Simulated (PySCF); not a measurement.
Gas-phase reaction: 3 Si + 5 SiH₄ ⇌ 2 i-Si₄H₁₀

Computed with PySCF and rigid-rotor harmonic-oscillator thermochemistry at 1 bar. † marks an energy on the PBE0/def2-TZVP geometry and frequencies. MP2 freezes the core. Open shells (unrestricted): Si (multiplicity 3); the rest are closed-shell singlets. Spin-orbit splitting is ignored; it lowers the true energy and changes the entropy of Si. MP2 isn't extrapolated to the basis-set limit.

LDA/def2-TZVP† gives ΔH°(298 K) = -1487 kJ.

What do HF/def2-TZVP†, MP2/def2-SVP†, r2SCAN/def2-TZVP† give?

HF/def2-TZVP†: -826 kJ; MP2/def2-SVP†: -1122 kJ; r2SCAN/def2-TZVP†: -1277 kJ. For scale, ΔH°(298 K) is -1487 kJ at this level, -1224 kJ at ωB97M-V/def2-TZVP†, and runs from -1487 to -809 kJ over the 17 levels computed.
